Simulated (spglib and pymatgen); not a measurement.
```
CELL_PARAMETERS angstrom
     -2.44759     2.44759     5.69659
      2.44759    -2.44759     5.69659
      2.44759     2.44759    -5.69659
ATOMIC_POSITIONS crystal
  Yb 0.50000 0.50000 0.00000
  Yb 0.25000 0.75000 0.50000
  P  0.00000 0.00000 0.00000
  P  0.75000 0.25000 0.50000
  O  0.96033 0.83033 0.64458
  O  0.58033 0.43575 0.37000
  O  0.18575 0.31575 0.35542
  O  0.06575 0.21033 0.63000
  O  0.78967 0.41967 0.85542
  O  0.16967 0.81425 0.13000
  O  0.56425 0.93425 0.14458
  O  0.68425 0.03967 0.87000
```

Give it as an XYZ file.


```xyz
12
Lattice="-2.4476 2.4476 5.6966 2.4476 -2.4476 5.6966 2.4476 2.4476 -5.6966" Properties=species:S:1:pos:R:3 pbc="T T T"
Yb     0.0000     0.0000     5.6966
Yb     2.4476     0.0000     2.8483
P      0.0000     0.0000     0.0000
P      0.0000     2.4476     2.8483
O      1.2595     1.8959     6.5287
O      0.5517     1.2595     3.6805
O      1.1881     0.5517     0.8322
O      1.8959     1.1881    -2.0161
O      1.1881     2.9993     2.0161
O      1.8959    -1.2595     4.8644
O      1.2595    -0.5517     7.7127
O      0.5517     3.7071    -0.8322
```

Coordinates from mp-12523 of the Materials Project (computed, not measured). By spglib and pymatgen, symprec 0.01 Å.
